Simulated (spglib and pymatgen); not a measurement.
## PNO in I2₁2₁2₁

Space group I2₁2₁2₁ (No. 24); a = 4.4476 Å, b = 4.7771 Å, c = 7.0044 Å, α = β = γ = 90.00°

```
atom  site  symmetry       x       y       z
----  ----  --------  ------  ------  ------
P       4c       ..2  0.0000  0.2500  0.6392
N       4a       2..  0.3580  0.0000  0.2500
O       4b       .2.  0.2500  0.6271  0.0000
```

Q: Expand the sites to the full conventional cell.

A: 12 atoms, in fractional coordinates:

```tsv
atom	x	y	z
P	0.0000	0.2500	0.6392
P	0.0000	0.7500	0.8608
P	0.5000	0.2500	0.3608
P	0.5000	0.7500	0.1392
N	0.1420	0.0000	0.7500
N	0.3580	0.0000	0.2500
N	0.6420	0.5000	0.2500
N	0.8580	0.5000	0.7500
O	0.2500	0.3729	0.5000
O	0.2500	0.6271	0.0000
O	0.7500	0.1271	0.5000
O	0.7500	0.8729	0.0000
```

Structure: Materials Project mp-753671, relaxed with DFT. (spglib and pymatgen; tolerance 0.01 Å.)
